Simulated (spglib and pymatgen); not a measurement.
# Rb2PrI5: a form to analyse

The cell below is in an arbitrary setting: basis, origin, orientation and order of atoms are not standard.

```xyz
32
Lattice="0.0000 10.0665 -9.3475 -14.8105 10.0665 0.0000 0.0000 10.0665 0.0000" Properties=species:S:1:pos:R:3 pbc="T T T"
I     -5.7521    19.4741    -8.8507
I    -10.9541    14.4409    -4.1769
I    -13.1574    23.5913    -7.3158
I     -7.6717    11.4662    -2.5475
I     -7.3149    16.4995    -2.2346
I     -4.7888    16.4995    -6.4439
I     -0.2664    11.4662    -4.2715
I    -13.1574    19.4741    -7.3158
I    -12.1941    16.4995    -0.3751
I     -9.3913    21.5327    -6.9084
I     -1.6293    16.4995    -8.9453
I     -1.9861    11.4662    -9.2582
I    -10.9541    18.5581    -4.1769
I     -4.5122    11.4662    -5.0489
I    -14.7202    16.4995    -4.5844
I     -3.5489     8.4916    -2.6421
I     -9.0346    16.4995    -7.2212
I     -5.7521    13.5248    -8.8507
I     -3.5489    14.4409    -2.6421
I    -11.9174    11.4662    -1.7701
Pr    -4.5652    11.4662    -1.8065
Pr    -4.7358     6.4330    -0.3388
Pr   -11.9704    21.5327    -5.0125
Pr   -12.1411    16.4995    -6.4803
Rb    -7.2117    18.9837    -5.1949
Rb    -2.0893     8.9820    -6.2979
Rb    -9.4946    13.9505    -0.5211
Rb    -9.4946     8.9820    -0.5211
Rb   -14.6169    18.9837    -1.6241
Rb    -7.2117    14.0153    -5.1949
Rb   -14.6169    14.0153    -1.6241
Rb    -2.0893    13.9505    -6.2979
```

What is the symmetry of this crystal? Give space group, standard cell and sites.

Orthorhombic, point group mmm, Pearson symbol oP32; the primitive cell holds 32 atoms. Sites, in one of the equivalent choices of origin:

Space group Pnma (No. 62); a = 14.810 Å, b = 10.066 Å, c = 9.348 Å, α = 90.00°, β = 90.00°, γ = 90.00°

| atom | site | symmetry | x | y | z |
|---|---|---|---|---|---|
| Rb | 8d | 1 | 0.1729 | 0.0032 | 0.9410 |
| Pr | 4c | .m. | 0.0058 | 0.2500 | 0.4215 |
| I | 4c | .m. | 0.1799 | 0.2500 | 0.6243 |
| I | 8d | 1 | 0.0744 | 0.5455 | 0.3321 |
| I | 4c | .m. | 0.0093 | 0.2500 | 0.0746 |
| I | 4c | .m. | 0.2960 | 0.2500 | 0.1578 |

The structure is the DFT-relaxed one (GGA, GGA+U or r2SCAN) of Materials Project entry mp-1209562. By spglib and pymatgen, symprec 0.01 Å.
